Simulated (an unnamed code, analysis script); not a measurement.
## MnO2 monolayer: non-collinear orders: cost of one run

unnamed code; unnamed-code DFT on spinors from a typed pattern of moment directions; PBE+U, PAW default. The cell holds 9 atoms.

Contents of input.yaml:

```yaml
crystal:
  lattice:
    - [8.57061, 0.0, 0.0]
    - [4.285305, 2.474122, 0.0]
    - [0.0, 0.0, 16.896891]
  atoms:
    - { symbol: Mn, position: [0.0, 0.0, 0.5], spin: 2.63, spin_axis: [0.0, 0.0, 1.0] }
    - { symbol: Mn, position: [0.3333333333, 0.0, 0.5], spin: 2.63, spin_axis: [0.0, 0.0, 1.0] }
    - { symbol: Mn, position: [0.6666666667, 0.0, 0.5], spin: 2.63, spin_axis: [0.0, 0.0, -1.0] }
    - { symbol: O, position: [0.0, 0.3333333333, 0.5573658136] }
    - { symbol: O, position: [0.3333333333, 0.3333333333, 0.5573658136] }
    - { symbol: O, position: [0.6666666667, 0.3333333333, 0.5573658136] }
    - { symbol: O, position: [0.6666666667, 0.6666666667, 0.4426341864] }
    - { symbol: O, position: [1.0, 0.6666666667, 0.4426341864] }
    - { symbol: O, position: [0.3333333333, 0.6666666667, 0.4426341864] }
kpoints:
  mp_grid: { grid: [6, 6, 1] }
hamiltonian:
  xc: pbe
  hubbard: { sites: [{ species: Mn, l: d, u_eff: 2.0 }] }
scf:
  occupations: { method: fermi_dirac, width: 0.05 }
  max_iter: 120
  convergence: { dr2_threshold: 1.0e-08 }
  lower_state_search: "off"
basis:
  ecutwfc: 420.0
magnetization:
  noncollinear: true
  spin_locking: { lock_directions: true }
```

Run with:

```sh
$ dft run input.yaml --threads 2 --pin off --max-ram 4096MiB --backend cpu --events-out ev --progress --plain --runs-dir out
```

For reference, a run of the same kind (9 atoms, 36 k-points, 100 bands, 6,999 plane waves and two-component spinors; 79 SCF cycles) took 22 min and 2.7 GiB on the same hardware.

**Question.** How long does this run take on 2 threads of Arm Neoverse V2, shared host, and how much memory does it need?

A cutoff of 420 eV is a sphere of radius 10.5 Å⁻¹, so a cell of 358 Å³ holds about V·G³/6π² = 7,002 plane waves. Symmetry cuts the 6×6×1 mesh from 36 to 7 points. The run has 7 k-points, 100 bands, 6,999 plane waves and two-component spinors. Taking the work of a cycle as k-points × spins × bands × plane waves, that is 0.19 times the reference, or 4.3 min at the reference's 79 cycles. The run needed 14 SCF cycles, which makes it about 46 s. One copy of the wavefunctions takes 0.15 GiB at 16 bytes a coefficient, against 0.75 GiB in the reference; grids, projectors and work arrays come on top. Measured: about 59 s, with a peak of 1.5 GiB. The run took longer than this simple count says.

[Logs and program files are shortened in this print: banners, set-up blocks, solver, clock and traceback lines can be left out without a mark of their own.]

[Logs are printed without paths, hosts, clocks, repeated set-up lines and the standing remarks that a program may print on its own settings, such as how far it seeks lower states.]

[Hosts, paths, dates, database ids (printed as entryN), source tags and the programs' standing remarks are cut or masked in the printed files.]
